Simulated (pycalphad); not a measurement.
An equivalent pycalphad script:

```python
from pycalphad import Database, equilibrium, calculate, variables as v
import numpy as np
db = Database('COST507.tdb')
comps = ['AL', 'ZN', 'VA']
phases = ['FCC_A1', 'HCP_ZN', 'LIQUID']
eq = equilibrium(db, comps, phases, {v.X('ZN'): 0.0025, v.T: np.arange(1100, 349, -20), v.P: 101325, v.N: 1}, output=['HM', 'SM'])
```

CALPHAD calculation (pycalphad, COST 507 light-alloy database (1999)), 1 atm. The data set is of 1999 and partly superseded. Amounts are mole fractions of atoms. Kinetics are ignored, which matters at the lower temperatures.

Results at three of the temperatures:

```
T = 1100.00 K, P = 101325 Pa, N = 1 mol of atoms
G = -50377 J/mol, H = 34145 J/mol, S = 76.84 J/(mol K)  (SER reference)
chemical potentials (J/mol): Al -50214, Zn -115680
phase             fraction      x(Al)      x(Zn)
LIQUID              1.0000     0.9975     0.0025
```

```
T = 640.00 K, P = 101325 Pa, N = 1 mol of atoms
G = -21973 J/mol, H = 9117 J/mol, S = 48.58 J/(mol K)  (SER reference)
chemical potentials (J/mol): Al -21903, Zn -50201
phase             fraction      x(Al)      x(Zn)
FCC_A1              1.0000     0.9975     0.0025
```

```
T = 600.00 K, P = 101325 Pa, N = 1 mol of atoms
G = -20067 J/mol, H = 7984 J/mol, S = 46.75 J/(mol K)  (SER reference)
chemical potentials (J/mol): Al -20002, Zn -45665
phase             fraction      x(Al)      x(Zn)
FCC_A1              1.0000     0.9975     0.0025
```

Changes of the phase set, refined by bisection:

| T (K) | phases above | phases below |
|---|---|---|
| 932.5 | LIQUID | FCC_A1 + LIQUID |
| 931.1 | FCC_A1 + LIQUID | FCC_A1 |

FCC_A1 is fcc.
